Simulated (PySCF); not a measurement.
Gas-phase reaction: GaCl₃ + 2 H₂ → GaH₂Cl + 2 HCl

Computed with PySCF and rigid-rotor harmonic-oscillator thermochemistry at 1 bar. † marks an energy on the PBE0/def2-TZVP geometry and frequencies; other levels use their own. 6-31G* has spherical d functions here. All species are closed-shell singlets. B3LYP is the form with VWN-RPA correlation. Ga: all electrons, no relativistic terms. GaH₂Cl: computed as isolated molecules; such fragments, hydroxides, amides, oligomers or adducts are transient or little studied in the gas.

B3LYP/6-31G* gives ΔH°(298 K) = 200 kJ.

Task: What do ωB97M-V/def2-TZVP†, PBE/def2-TZVP†, M06-2X/def2-TZVP† give?

Result: ωB97M-V/def2-TZVP†: 191 kJ; PBE/def2-TZVP†: 184 kJ; M06-2X/def2-TZVP†: 225 kJ. For scale, ΔH°(298 K) is 200 kJ at this level, 191 kJ at ωB97M-V/def2-TZVP†, and runs from 176 to 237 kJ over the 20 levels computed († marks an energy on the PBE0/def2-TZVP geometry).
